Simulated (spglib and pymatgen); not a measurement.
**EuAl₂Ge in Pnma**

Space group Pnma (No. 62); a = 7.229 Å, b = 4.279 Å, c = 11.192 Å, α = 90.00°, β = 90.00°, γ = 90.00°

| atom | site | symmetry | x | y | z |
|---|---|---|---|---|---|
| Eu | 4c | .m. | 0.3548 | 0.2500 | 0.3605 |
| Al | 4c | .m. | 0.0276 | 0.7500 | 0.3437 |
| Al | 4c | .m. | 0.3501 | 0.2500 | 0.0631 |
| Ge | 4c | .m. | 0.1733 | 0.7500 | 0.1416 |

Expand the sites to the full conventional cell.

16 atoms, in fractional coordinates:

```csv
atom,x,y,z
Eu,0.1452,0.7500,0.8605
Eu,0.3548,0.2500,0.3605
Eu,0.6452,0.7500,0.6395
Eu,0.8548,0.2500,0.1395
Al,0.0276,0.7500,0.3437
Al,0.4724,0.2500,0.8437
Al,0.5276,0.7500,0.1563
Al,0.9724,0.2500,0.6563
Al,0.1499,0.7500,0.5631
Al,0.3501,0.2500,0.0631
Al,0.6499,0.7500,0.9369
Al,0.8501,0.2500,0.4369
Ge,0.1733,0.7500,0.1416
Ge,0.3267,0.2500,0.6416
Ge,0.6733,0.7500,0.3584
Ge,0.8267,0.2500,0.8584
```

Structure: Materials Project mp-1190090, relaxed with DFT. (spglib and pymatgen; tolerance 0.01 Å.)
